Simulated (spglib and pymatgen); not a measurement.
# Rb$_{2}$HBrO structure problem

Space group P2₁/m (No. 11); a = 6.9415 Å, b = 4.4793 Å, c = 8.9069 Å, α = 90.00°, β = 108.00°, γ = 90.00°

| atom | site | symmetry | x | y | z |
|---|---|---|---|---|---|
| Rb | 2e | m | 0.2851 | 0.2500 | 0.0368 |
| Rb | 2e | m | 0.2934 | 0.2500 | 0.6184 |
| H | 2e | m | 0.8364 | 0.2500 | 0.2074 |
| Br | 2e | m | 0.1756 | 0.7500 | 0.3025 |
| O | 2e | m | 0.6898 | 0.2500 | 0.1690 |

Which lines does a powder of this crystal give with Fe Kα radiation (λ = 1.93735 Å)?

Simulated powder pattern, Fe Kα, λ = 1.93735 Å (kinematic, ideal powder, no thermal factors, no anomalous dispersion; the 30 strongest lines at most, above 1 %, up to 2θ = 90°):

```
2θ (°)  d (Å)  I/Imax (%)       hkl
------  -----  ----------  --------
28.32   3.960          52     (011)
30.30   3.707          26     (110)
30.91   3.635          18  (-1 1 1)
32.53   3.458          12  (-2 0 1)
34.13   3.301          77     (200)
35.82   3.150          17     (102)
36.28   3.111          21  (-2 0 2)
36.69   3.077         100     (012)
36.84   3.065          73  (-1 1 2)
40.13   2.824          31     (003)
40.53   2.797          12     (201)
42.76   2.657          34     (210)
44.17   2.576          30     (112)
44.21   2.574          20  (-2 0 3)
44.55   2.555          41  (-2 1 2)
48.20   2.372          11     (211)
51.25   2.240          40     (020)
51.44   2.232          11  (-2 1 3)
51.58   2.227          19  (-1 0 4)
56.86   2.035          15     (212)
57.40   2.017          13  (-3 1 2)
63.02   1.853          26     (220)
67.02   1.755          15     (023)
68.14   1.729          11  (-4 0 2)
69.96   1.690          11  (-2 2 3)
71.74   1.653          15  (-1 1 5)
75.68   1.579          12  (-1 2 4)
76.64   1.562          12  (-4 1 3)
77.44   1.549          14     (410)
86.93   1.408         8.9     (032)
```

Coordinates from mp-24007 of the Materials Project (computed, not measured). By spglib and pymatgen, symprec 0.01 Å.
